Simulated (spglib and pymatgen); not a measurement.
## YbSbPd: one structure

```cif
data_Pd4Sb4Yb4
_chemical_formula_sum 'Yb4 Sb4 Pd4'
_space_group_name_H-M_alt 'Pnma'
_space_group_IT_number 62
_space_group_name_Hall '-P 2ac 2n'
_cell_length_a 7.32657
_cell_length_b 4.66510
_cell_length_c 7.96034
_cell_angle_alpha 90.000
_cell_angle_beta 90.000
_cell_angle_gamma 90.000
loop_
_space_group_symop_operation_xyz
  'x, y, z'
  '-x, -y, -z'
  '-x+1/2, -y, z+1/2'
  'x+1/2, y, -z+1/2'
  'x+1/2, -y+1/2, -z+1/2'
  '-x+1/2, y+1/2, z+1/2'
  '-x, y+1/2, -z'
  'x, -y+1/2, z'
loop_
_atom_site_label
_atom_site_type_symbol
_atom_site_symmetry_multiplicity
_atom_site_Wyckoff_symbol
_atom_site_fract_x
_atom_site_fract_y
_atom_site_fract_z
_atom_site_occupancy
Yb1 Yb 4 c 0.00803 0.75000 0.29412 1
Sb1 Sb 4 c 0.30052 0.25000 0.40811 1
Pd1 Pd 4 c 0.19026 0.25000 0.08078 1
```

Task: Compute the powder pattern for Cu Kα radiation (λ = 1.54184 Å).

Result: Simulated powder pattern, Cu Kα, λ = 1.54184 Å (kinematic, ideal powder, no thermal factors, no anomalous dispersion; the 30 strongest lines at most, above 1 %, up to 2θ = 90°):

| 2θ (°) | d (Å) | I/Imax (%) | hkl |
|---|---|---|---|
| 22.09 | 4.025 | 4.0 | (011) |
| 31.98 | 2.798 | 42 | (112) |
| 33.07 | 2.709 | 100 | (211) |
| 33.24 | 2.695 | 39 | (202) |
| 36.00 | 2.495 | 9.3 | (103) |
| 38.56 | 2.335 | 23 | (301) |
| 38.60 | 2.333 | 40 | (020) |
| 39.05 | 2.306 | 57 | (013) |
| 49.78 | 1.832 | 5.5 | (400) |
| 50.81 | 1.797 | 4.4 | (303) |
| 51.46 | 1.776 | 3.9 | (114) |
| 51.84 | 1.764 | 22 | (222) |
| 52.32 | 1.749 | 6.4 | (204) |
| 53.80 | 1.704 | 6.0 | (123) |
| 55.09 | 1.667 | 7.2 | (411) |
| 55.70 | 1.650 | 15 | (321) |
| 59.41 | 1.556 | 8.1 | (105) |
| 63.51 | 1.465 | 22 | (314) |
| 64.71 | 1.441 | 5.0 | (420) |
| 65.02 | 1.434 | 5.3 | (413) |
| 65.58 | 1.424 | 4.1 | (323) |
| 65.72 | 1.421 | 5.2 | (132) |
| 66.35 | 1.409 | 13 | (231) |
| 66.87 | 1.399 | 6.1 | (224) |
| 70.15 | 1.342 | 9.8 | (033) |
| 71.53 | 1.319 | 13 | (512) |
| 73.12 | 1.294 | 8.8 | (125)+(331) |
| 82.75 | 1.166 | 4.4 | (040) |
| 85.94 | 1.131 | 3.9 | (316) |
| 89.48 | 1.095 | 9.1 | (334) |

Structure: Materials Project mp-20540, relaxed with DFT. By spglib and pymatgen, symprec 0.01 Å.
